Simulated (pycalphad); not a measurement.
# Phase fractions of Mg-2.76Zn-0.9Al-0.22Cu (at.%)

Computed with pycalphad from the COST 507 light-alloy database (1999), at 1 atm. The database dates from 1999; later assessments differ in places, in temperatures and in the compounds included. The system is extrapolated from its subsystems; higher-order compounds may be missing. Phase fractions are per mole of atoms. Kinetics are ignored, which matters at the lower temperatures.

| T (°C) | liquid | hcp | LAVES_C36 | MGZN | LAVES_C14 | QPHASE |
|---|---|---|---|---|---|---|
| 627 | 1.000 | - | - | - | - | - |
| 602 | (withheld) | (withheld) | - | - | - | - |
| 577 | 0.345 | 0.655 | - | - | - | - |
| 552 | 0.235 | 0.765 | - | - | - | - |
| 527 | 0.171 | 0.829 | - | - | - | - |
| 502 | 0.129 | 0.871 | - | - | - | - |
| 477 | 0.100 | 0.900 | - | - | - | - |
| 452 | 0.078 | 0.922 | - | - | - | - |
| 427 | (withheld) | (withheld) | - | - | - | - |
| 402 | 0.017 | 0.974 | 0.009 | - | - | - |
| 377 | - | 0.987 | 0.013 | - | - | - |
| 352 | - | 0.986 | 0.014 | - | - | - |
| 302 | - | 0.982 | 0.016 | 0.003 | - | - |
| 277 | - | 0.975 | 0.011 | 0.014 | - | - |
| 252 | - | 0.969 | 0.008 | 0.023 | - | - |
| 227 | - | 0.962 | - | 0.034 | 0.004 | - |
| 202 | - | 0.958 | - | 0.038 | 0.004 | - |
| 177 | - | 0.953 | - | 0.043 | - | 0.004 |
| 152 | - | 0.949 | - | 0.046 | - | 0.006 |
| 127 | - | 0.945 | - | 0.048 | - | 0.007 |
| 102 | - | 0.941 | - | 0.050 | - | 0.009 |
| 77 | - | 0.938 | - | 0.052 | - | 0.010 |

**Question.** Fill in the missing entries.

**Answer.** 
- 602, liquid: 0.570
- 602, hcp: 0.430
- 427, liquid: 0.063
- 427, hcp: 0.937

Database names, with the compositions (at.%) that they take in these runs: LAVES_C36: Zn 40-50 Mg 33 Cu 13-20 Al 3-7; MGZN: Mg 48 Zn 46-48 Cu 1-5 Al 1-3; LAVES_C14: Mg 33 Zn 24-30 Al 20-25 Cu 16-18; QPHASE: Al 44 Mg 38 Cu 19.
